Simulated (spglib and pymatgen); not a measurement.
Simulated powder pattern, Co Kα, λ = 1.79026 Å (kinematic, ideal powder, no thermal factors, no anomalous dispersion; the 14 strongest lines at most, above 1 %, up to 2θ = 90°):

| 2θ (°) | I/Imax (%) |
|---|---|
| 11.41 | 19 |
| 21.53 | 20 |
| 37.17 | 13 |
| 39.34 | 68 |
| 40.81 | 100 |
| 41.17 | 36 |
| 42.90 | 38 |
| 42.94 | 29 |
| 43.21 | 54 |
| 43.86 | 23 |
| 59.29 | 27 |
| 74.72 | 13 |
| 75.92 | 15 |
| 76.06 | 12 |

Task: To which candidate does the pattern belong?
(A) Er5(In2Pt)2, Pbam (No. 55), a = 7.9632 Å, b = 18.0080 Å, c = 3.6196 Å, α = β = γ = 90.00°
(B) Lu5(In2Pt)2, Pbam (No. 55), a = 7.8892 Å, b = 17.8268 Å, c = 3.5766 Å, α = β = γ = 90.00°
(C) Pr5(In2Pt)2, Pbam (No. 55), a = 8.3177 Å, b = 18.7298 Å, c = 3.8217 Å, α = β = γ = 90.00°
(D) Sm5(In2Pt)2, Pbam (No. 55), a = 8.1852 Å, b = 18.4774 Å, c = 3.7241 Å, α = β = γ = 90.00°

Result: A, Er5(In2Pt)2, Pbam (No. 55), a = 7.9632 Å, b = 18.0080 Å, c = 3.6196 Å, α = β = γ = 90.00°

Other candidates: Pr5(In2Pt)2, DFT-relaxed, Materials Project mp-1209726; Lu5(In2Pt)2, DFT-relaxed, Materials Project mp-1210805; Sm5(In2Pt)2, DFT-relaxed, Materials Project mp-1209194.

The structure is the DFT-relaxed one (GGA, GGA+U or r2SCAN) of Materials Project entry mp-1213169. Analysis: spglib and pymatgen, 0.01 Å.
